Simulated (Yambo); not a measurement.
Yambo run on K2NaCoF6 (space group Fm-3m, No. 225). The wavefunctions are LDA (Quantum ESPRESSO, PseudoDojo norm-conserving, 96 Ry, no spin-orbit coupling) ones on a 2×2×2 mesh (43 occupied bands); a = b = c = 5.8569 Å, α = β = γ = 60.00°.

Yambo input:

```
rim_cut
gw0
dyson
el_el_corr
HF_and_locXC
ppa
em1d
RandQpts= 1000000
RandGvec= 1 Ry
EXXRLvcs= 96 Ry
VXCRLvcs= 384 Ry
Chimod= "HARTREE"
% BndsRnXp
 6 | 131 |
%
NGsBlkXp= 6 Ry
% LongDrXp
 1.0 | 1.0 | 1.0 |
%
PPAPntXp= 27.2114 eV
% GbndRnge
 1 | 131 |
%
GTermKind= "BG"
DysSolver= "n"
ExtendOut
% QPkrange
 3 | 3 | 43 | 44 |
%
```

k points by index: 3 = X.

Resulting energies as the program prints them:

```
#    K-point    Band    Eo [eV]    E [eV]    E-Eo [eV]    Vxc [eV]    Vnlxc [eV]    Sc|Eo [eV]    Sc|E [eV]    dSc/dw|Eo [eV]    Re(Z)    Im(Z)
#
    3    43    0.000000    -1.348695    -1.348695    -29.03854    -37.70639    6.860682    7.319155    -9.248243    0.746338    -0.001991
    3    44    0.880566    3.325027    2.444461    -27.88771    -20.28955    -4.392295    -5.153696    -8.475099    0.762508    -0.001792
```
(The two width columns are left out.) Convergence of these settings isn't established.

Geometry of the Materials Project entry, not relaxed at this level.

The structure is a Materials Project entry; no match was found in the copy of COD used, and its stability was not checked.

The runs are not spin-polarised; magnetic order was not tried.
